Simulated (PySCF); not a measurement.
Gas-phase reaction: 2 SnHCl₃ + SnCl₂ → SnH₂Cl₂ + 2 SnCl₃

Method: PySCF energies plus ideal-gas RRHO corrections (1 bar). † marks an energy on the PBE0/def2-TZVP geometry and frequencies; other levels use their own. MP2 and CCSD(T) freeze the core. Open shells (unrestricted): SnCl₃ (multiplicity 2); the rest are closed-shell singlets. Sn: scalar-relativistic def2 core potential, no spin-orbit coupling. SnHCl₃, SnH₂Cl₂, SnCl₃: computed as isolated molecules; such fragments, hydroxides, amides, oligomers or adducts are transient or little studied in the gas. MP2 isn't extrapolated to the basis-set limit; its ΔH°(298 K) is 171.4 kJ in def2-SVP and 198.3 kJ in def2-TZVPP. CCSD(T) isn't extrapolated to the basis-set limit. The harmonic model lacks anharmonicity and excited electronic states, which grow with temperature; levels with a mode under 35 cm⁻¹ are left out. Soft modes under 120 cm⁻¹ make the harmonic entropy rough for SnHCl₃, SnCl₂, SnH₂Cl₂, SnCl₃.

ΔH° and ΔS° at 298 K: BLYP/def2-TZVP† 151 kJ, 20 J/K; CCSD(T)/def2-SVP† 174 kJ, 20 J/K; HF/def2-TZVP† 134 kJ, 20 J/K; MP2/def2-TZVPP† 198 kJ, 20 J/K; PBE/def2-SVP 146 kJ, 23 J/K; PBE0/def2-SVP† 158 kJ, 20 J/K.

Problem. With the heat capacities included, give log10 K (1 bar) at 800, 1200, 1400, 2000, 2500 K from BLYP/def2-TZVP†, CCSD(T)/def2-SVP†, HF/def2-TZVP†, MP2/def2-TZVPP†, PBE/def2-SVP, PBE0/def2-SVP†.

Solution. 
| T (K) | BLYP/def2-TZVP† | CCSD(T)/def2-SVP† | HF/def2-TZVP† | MP2/def2-TZVPP† | PBE/def2-SVP | PBE0/def2-SVP† |
|---|---|---|---|---|---|---|
| 800 | -8.8 | -10.3 | -7.7 | -11.9 | -8.3 | -9.2 |
| 1200 | -5.5 | -6.5 | -4.8 | -7.6 | -5.1 | -5.8 |
| 1400 | -4.6 | -5.4 | -3.9 | -6.3 | -4.2 | -4.8 |
| 2000 | -2.9 | -3.5 | -2.4 | -4.1 | -2.6 | -3.0 |
| 2500 | -2.1 | -2.6 | -1.7 | -3.1 | -1.8 | -2.2 |
